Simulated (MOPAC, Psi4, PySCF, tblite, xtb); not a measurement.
Dimer C3H12Si3 ··· H2 (SMILES C1[SiH2]C[SiH2]C[SiH2]1 and [H][H]) at R = 4.94 Å between the centres of mass, closest contact 2.81 Å (lowest of the rigid-body minima from ten starts at GFN2-xTB). Geometry in Å and degrees:

```
Si
H 1 1.4944
H 1 1.4954 2 107.94
C 1 1.8905 2 109.26 3 120.25
H 4 1.1037 1 109.62 2 -58.15
H 4 1.1052 5 106.62 1 117.10
Si 4 1.8905 5 109.62 6 117.11
H 7 1.4944 4 109.26 5 58.09
H 7 1.4954 8 107.93 4 120.25
C 1 1.8905 2 109.26 3 -120.26
H 10 1.1037 1 109.62 2 58.18
H 10 1.1052 11 106.63 1 -117.12
Si 10 1.8905 11 109.63 12 -117.11
H 13 1.4944 10 109.26 11 -58.17
H 13 1.4954 14 107.93 10 -120.26
C 13 1.8905 14 109.27 15 -120.25
H 16 1.1037 13 109.62 14 58.14
H 16 1.1053 17 106.62 7 117.10
H 5 2.8080 4 119.08 6 116.20
H 19 0.7438 5 126.80 4 -178.07
```

Computed with: GFN2-xTB (tblite); SAPT0/jun-cc-pVDZ, frozen core (Psi4); PBE0/def2-TZVP, counterpoise-corrected (Psi4); PBE0-D3(BJ)/def2-TZVP, counterpoise-corrected (Psi4); PBE/def2-TZVP, counterpoise-corrected (Psi4); PBE-D3(BJ)/def2-TZVP, counterpoise-corrected (Psi4); HF/aug-cc-pVDZ, counterpoise-corrected (Psi4); MP2/aug-cc-pVDZ = DF-MP2/aug-cc-pVDZ, frozen core, counterpoise-corrected in Psi4; SCS-MP2/aug-cc-pVDZ = DF-SCS-MP2/aug-cc-pVDZ, frozen core, counterpoise-corrected (Psi4); AM1, restricted, heats of formation (MOPAC); PM3, restricted, heats of formation (MOPAC); GFN1-xTB (xtb); RKS-B3LYP/6-31G* = restricted B3LYP/6-31G*, spherical d, no counterpoise correction run with PySCF; RHF/STO-3G = restricted Hartree-Fock/STO-3G, no counterpoise correction (PySCF); RKS-BP86/6-31G* = restricted BP86/6-31G*, spherical d, no counterpoise correction in PySCF; RKS-LDA (SVWN5)/6-31G* = restricted LDA (SVWN5)/6-31G*, spherical d, no counterpoise correction run with PySCF 2.14.0.

**Question.** What interaction energy does each level give?

**Answer.** 
| method | E_int / kJ/mol |
|---|---|
| RKS-LDA (SVWN5)/6-31G* | -4.71 |
| GFN2-xTB | -3.77 |
| GFN1-xTB | -3.07 |
| PBE-D3(BJ)/def2-TZVP | -2.62 |
| PM3 | -2.52 |
| PBE0-D3(BJ)/def2-TZVP | -2.21 |
| MP2/aug-cc-pVDZ | -0.70 |
| PBE/def2-TZVP | -0.34 |
| PBE0/def2-TZVP | -0.04 |
| SCS-MP2/aug-cc-pVDZ | 0.09 |
| SAPT0/jun-cc-pVDZ | 0.31 |
| AM1 | 1.27 |
| RKS-B3LYP/6-31G* | 1.48 |
| RHF/STO-3G | 1.72 |
| HF/aug-cc-pVDZ | 2.74 |
| RKS-BP86/6-31G* | 2.76 |
